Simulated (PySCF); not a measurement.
Gas-phase reaction: 6 B + 3 O2 + 3 F2 = 2 B3O3F3

Computed with PySCF and rigid-rotor harmonic-oscillator thermochemistry at 1 bar. 'Table' is the NASA 1993 thermochemical table (part measured, part estimated). After a fit of one offset per element over all species, the range-separated, M06-2X, PBE0/def2-QZVP and CCSD(T)/def2-TZVPP enthalpies, where run, lie to one side of the table for B3O3F3 (-22 kJ/mol): a fault of the table's entry, another state or a shared error of the levels is possible; this was not checked at source. † marks an energy on the PBE0/def2-TZVP geometry and frequencies; other levels use their own. 6-31G* has spherical d functions here. Open shells (unrestricted): B (multiplicity 2), O2 (multiplicity 3); the rest are closed-shell singlets. Spin-orbit splitting is ignored; it lowers the true energy and changes the entropy of B. B3LYP is the form with VWN-RPA correlation. The table's entry may be an old estimate for B3O3F3 (not checked at source).

LDA/def2-TZVP† gives ΔH°(298 K) = -8773.9 kJ.

### Question
What does B3LYP/6-31G* give, and where does the table lie?

### Answer
B3LYP/6-31G*: -8101.2 kJ. Table: -8090.3 kJ.
